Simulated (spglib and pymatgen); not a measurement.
## Tl₂Au in I4/mcm

Space group I4/mcm (No. 140); a = b = 7.6828 Å, c = 5.4236 Å, α = β = γ = 90.00°

| atom | site | symmetry | x | y | z |
|---|---|---|---|---|---|
| Tl | 8h | m.2m | 0.1508 | 0.3492 | 0.0000 |
| Au | 4c | 4/m.. | 0.0000 | 0.0000 | 0.0000 |

Problem. Expand the sites to the full conventional cell.

Solution. 12 atoms, in fractional coordinates:

| atom | x | y | z |
|---|---|---|---|
| Tl | 0.1508 | 0.3492 | 0.0000 |
| Tl | 0.1508 | 0.6508 | 0.5000 |
| Tl | 0.3492 | 0.1508 | 0.5000 |
| Tl | 0.3492 | 0.8492 | 0.0000 |
| Tl | 0.6508 | 0.1508 | 0.0000 |
| Tl | 0.6508 | 0.8492 | 0.5000 |
| Tl | 0.8492 | 0.3492 | 0.5000 |
| Tl | 0.8492 | 0.6508 | 0.0000 |
| Au | 0.0000 | 0.0000 | 0.0000 |
| Au | 0.0000 | 0.0000 | 0.5000 |
| Au | 0.5000 | 0.5000 | 0.0000 |
| Au | 0.5000 | 0.5000 | 0.5000 |

Structure: Materials Project mp-755435, relaxed with DFT. Worked out with spglib and pymatgen to 0.01 Å.
